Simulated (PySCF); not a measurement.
Gas-phase reaction: 6 H3SiNH2 + N2 + Cl2 = 4 SiH2(NH2)2 + 2 SiH3Cl

Computed with PySCF and rigid-rotor harmonic-oscillator thermochemistry at 1 bar. † marks an energy on the PBE0/def2-TZVP geometry and frequencies; other levels use their own. CCSD(T) freezes the core. 6-31G* has spherical d functions here. All species are closed-shell singlets. H3SiNH2, SiH2(NH2)2: computed as isolated molecules; such fragments, hydroxides, amides, oligomers or adducts are transient or little studied in the gas. CCSD(T) isn't extrapolated to the basis-set limit.

```json
[
 {"level": "BLYP/def2-TZVP†", "ΔH°(298 K), kJ": "?"},
 {"level": "CCSD(T)/def2-TZVPP†", "ΔH°(298 K), kJ": "-569"},
 {"level": "HF/6-31G*", "ΔH°(298 K), kJ": "?"},
 {"level": "PBE/def2-TZVP†", "ΔH°(298 K), kJ": "-567"},
 {"level": "PBE0/def2-SVP†", "ΔH°(298 K), kJ": "?"},
 {"level": "PBE0/def2-TZVP", "ΔH°(298 K), kJ": "-602"},
 {"level": "r2SCAN/def2-TZVP†", "ΔH°(298 K), kJ": "-615"},
 {"level": "LDA/def2-TZVP†", "ΔH°(298 K), kJ": "-689"},
 {"level": "ωB97X-V/def2-TZVP†", "ΔH°(298 K), kJ": "?"}
]
```

Q: Complete the blanks.

A: 
- BLYP/def2-TZVP†, ΔH°(298 K), kJ: -504
- HF/6-31G*, ΔH°(298 K), kJ: -505
- PBE0/def2-SVP†, ΔH°(298 K), kJ: -587
- ωB97X-V/def2-TZVP†, ΔH°(298 K), kJ: -586
